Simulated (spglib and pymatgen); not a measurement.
# Fe2Re3 in P4₁32

Space group P4₁32 (No. 213); a = b = c = 6.4302 Å, α = β = γ = 90.00°

```json
[
 {"atom": "Fe", "site": "8c", "symmetry": ".3.", "x": "0.1894", "y": "0.1894", "z": "0.1894"},
 {"atom": "Re", "site": "12d", "symmetry": "..2", "x": "0.0510", "y": "0.1250", "z": "0.8010"}
]
```

**Question.** Expand the sites to the full conventional cell.

**Answer.** 20 atoms, in fractional coordinates:

| atom | x | y | z |
|---|---|---|---|
| Fe | 0.0606 | 0.9394 | 0.4394 |
| Fe | 0.1894 | 0.1894 | 0.1894 |
| Fe | 0.3106 | 0.8106 | 0.6894 |
| Fe | 0.4394 | 0.0606 | 0.9394 |
| Fe | 0.5606 | 0.5606 | 0.5606 |
| Fe | 0.6894 | 0.3106 | 0.8106 |
| Fe | 0.8106 | 0.6894 | 0.3106 |
| Fe | 0.9394 | 0.4394 | 0.0606 |
| Re | 0.0510 | 0.1250 | 0.8010 |
| Re | 0.1250 | 0.8010 | 0.0510 |
| Re | 0.1990 | 0.5510 | 0.3750 |
| Re | 0.3010 | 0.4490 | 0.8750 |
| Re | 0.3750 | 0.1990 | 0.5510 |
| Re | 0.4490 | 0.8750 | 0.3010 |
| Re | 0.5510 | 0.3750 | 0.1990 |
| Re | 0.6250 | 0.6990 | 0.9490 |
| Re | 0.6990 | 0.9490 | 0.6250 |
| Re | 0.8010 | 0.0510 | 0.1250 |
| Re | 0.8750 | 0.3010 | 0.4490 |
| Re | 0.9490 | 0.6250 | 0.6990 |

The structure is the DFT-relaxed one (GGA, GGA+U or r2SCAN) of Materials Project entry mp-639789. (spglib and pymatgen; tolerance 0.01 Å.)
